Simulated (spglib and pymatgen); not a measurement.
```
CELL_PARAMETERS angstrom
      5.95876     0.00000     0.00000
      0.00000    11.52540     0.00000
      0.00000     0.00000     3.56193
ATOMIC_POSITIONS crystal
  Tb 0.12848 0.15003 0.50000
  Tb 0.87152 0.84997 0.50000
  Tb 0.62848 0.34997 0.50000
  Tb 0.37152 0.65003 0.50000
  B  0.47595 0.19109 0.00000
  B  0.52405 0.80891 0.00000
  B  0.97595 0.30891 0.00000
  B  0.02405 0.69109 0.00000
  B  0.28787 0.31492 0.00000
  B  0.71213 0.68508 0.00000
  B  0.78787 0.18508 0.00000
  B  0.21213 0.81492 0.00000
  B  0.36296 0.46961 0.00000
  B  0.63704 0.53039 0.00000
  B  0.86296 0.03039 0.00000
  B  0.13704 0.96961 0.00000
  B  0.38841 0.04640 0.00000
  B  0.61159 0.95360 0.00000
  B  0.88841 0.45360 0.00000
  B  0.11159 0.54640 0.00000
  Ru 0.13978 0.40758 0.50000
  Ru 0.86022 0.59242 0.50000
  Ru 0.63978 0.09242 0.50000
  Ru 0.36022 0.90758 0.50000
```

Compute the reciprocal basis b1, b2, b3 (a_i·b_j = 2π δ_ij).

rows in 1/Å:
```
1.0544  0.0000  0.0000
0.0000  0.5452  0.0000
0.0000  0.0000  1.7640
```

Zone volume 1.014 Å⁻³.

Reduce the Γ-centred 6×4×10 Monkhorst–Pack mesh by symmetry and time reversal: how many points are left?

72 of 240.

Structure: Materials Project mp-867230, relaxed with DFT. Worked out with spglib and pymatgen to 0.01 Å.
